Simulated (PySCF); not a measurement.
Gas-phase reaction: 2 B + 3 N2 + 4 BH3 ⇌ 2 borazine

Method: PySCF energies plus ideal-gas RRHO corrections (1 bar). † marks an energy on the PBE0/def2-TZVP geometry and frequencies. MP2 and CCSD(T) freeze the core. Open shells (unrestricted): B (multiplicity 2, electronic degeneracy 6); the rest are closed-shell singlets. Spin-orbit splitting is ignored; it lowers the true energy and changes the entropy of B. MP2 isn't extrapolated to the basis-set limit; its ΔH°(298 K) is -2578.5 kJ in def2-SVP and -2561.5 kJ in def2-TZVPP. CCSD(T) isn't extrapolated to the basis-set limit. The harmonic model lacks anharmonicity and excited electronic states, which grow with temperature; levels with a mode under 35 cm⁻¹ are left out.

```
level               ΔE electronic, kJ  ΔH°(298 K), kJ  ΔS°(298 K), J/K  ΔG°(2500 K), kJ
------------------  -----------------  --------------  ---------------  ---------------
CCSD(T)/def2-SVP†               -2603           -2477            -1060              151
MP2/def2-SVP†                   -2705           -2578            -1060               50
PBE0/def2-SVP†                  -2958           -2832            -1060             -204
ωB97M-V/def2-TZVP†              -2721           -2595            -1060               33
ωB97X-V/def2-TZVP†              -2688           -2562            -1060               66
```
ΔH° is lowest at PBE0/def2-SVP† and highest at CCSD(T)/def2-SVP†. No reference value is set beside these.
